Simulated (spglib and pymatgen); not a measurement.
```yaml
crystal:
  lattice:
    - [10.81613, 0.00000, 0.00000]
    - [0.00000, 4.00297, 0.00000]
    - [0.00000, 0.00000, 8.13279]
  atoms:
    - { symbol: Al, position: [0.92083, 0.75000, 0.11276] }
    - { symbol: Al, position: [0.07917, 0.25000, 0.88724] }
    - { symbol: Al, position: [0.57917, 0.25000, 0.61276] }
    - { symbol: Al, position: [0.42083, 0.75000, 0.38724] }
    - { symbol: Pd, position: [0.04347, 0.25000, 0.21805] }
    - { symbol: Pd, position: [0.95653, 0.75000, 0.78195] }
    - { symbol: Pd, position: [0.45653, 0.75000, 0.71805] }
    - { symbol: Pd, position: [0.54347, 0.25000, 0.28195] }
    - { symbol: Pd, position: [0.20281, 0.75000, 0.71621] }
    - { symbol: Pd, position: [0.79719, 0.25000, 0.28379] }
    - { symbol: Pd, position: [0.29719, 0.25000, 0.21621] }
    - { symbol: Pd, position: [0.70281, 0.75000, 0.78379] }
    - { symbol: Pd, position: [0.33571, 0.25000, 0.54548] }
    - { symbol: Pd, position: [0.66429, 0.75000, 0.45452] }
    - { symbol: Pd, position: [0.16429, 0.75000, 0.04548] }
    - { symbol: Pd, position: [0.83571, 0.25000, 0.95452] }
    - { symbol: Pd, position: [0.06957, 0.25000, 0.57252] }
    - { symbol: Pd, position: [0.93043, 0.75000, 0.42748] }
    - { symbol: Pd, position: [0.43043, 0.75000, 0.07252] }
    - { symbol: Pd, position: [0.56957, 0.25000, 0.92748] }
    - { symbol: Pd, position: [0.18446, 0.75000, 0.38630] }
    - { symbol: Pd, position: [0.81554, 0.25000, 0.61370] }
    - { symbol: Pd, position: [0.31554, 0.25000, 0.88630] }
    - { symbol: Pd, position: [0.68446, 0.75000, 0.11370] }
```

**Question.** Give it as an XYZ file.

**Answer.** 
```xyz
24
Lattice="10.8161 0.0000 0.0000 0.0000 4.0030 0.0000 0.0000 0.0000 8.1328" Properties=species:S:1:pos:R:3 pbc="T T T"
Al     9.9598     3.0022     0.9171
Al     0.8563     1.0007     7.2157
Al     6.2644     1.0007     4.9834
Al     4.5518     3.0022     3.1493
Pd     0.4702     1.0007     1.7734
Pd    10.3460     3.0022     6.3594
Pd     4.9379     3.0022     5.8397
Pd     5.8782     1.0007     2.2930
Pd     2.1936     3.0022     5.8248
Pd     8.6225     1.0007     2.3080
Pd     3.2144     1.0007     1.7584
Pd     7.6017     3.0022     6.3744
Pd     3.6311     1.0007     4.4363
Pd     7.1850     3.0022     3.6965
Pd     1.7770     3.0022     0.3699
Pd     9.0391     1.0007     7.7629
Pd     0.7525     1.0007     4.6562
Pd    10.0637     3.0022     3.4766
Pd     4.6556     3.0022     0.5898
Pd     6.1605     1.0007     7.5430
Pd     1.9951     3.0022     3.1417
Pd     8.8210     1.0007     4.9911
Pd     3.4129     1.0007     7.2081
Pd     7.4032     3.0022     0.9247
```

Structure: Materials Project mp-605663, relaxed with DFT. Analysis: spglib and pymatgen, 0.01 Å.
